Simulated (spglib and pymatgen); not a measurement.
**La(NiGe)₂ in I4/mmm**

Space group I4/mmm (No. 139); a = b = 4.184 Å, c = 9.882 Å, α = β = γ = 90.00°

```tsv
atom	site	symmetry	x	y	z
La	2a	4/mmm	0.0000	0.0000	0.0000
Ni	4d	-4m2	0.0000	0.5000	0.2500
Ge	4e	4mm	0.0000	0.0000	0.3634
```

Describe the stacking of atomic layers parallel to (110) and the surface mesh of an ideal cut.

Surface mesh 5.759 Å × 5.759 Å, angle 118.2°, area 29.24 Å². The stacking repeats (up to a lateral shift) every 2.959 Å. Layers (atoms within 0.1 Å grouped), per mesh:

| layer | height (Å) | atoms | gap to next (Å) |
|---|---|---|---|
| 1 | 0.00 | Ni2 | 1.48 |
| 2 | 1.48 | Ge2 La | 1.48 |

Structure: Materials Project mp-19979, relaxed with DFT. Analysis: spglib and pymatgen, 0.01 Å.
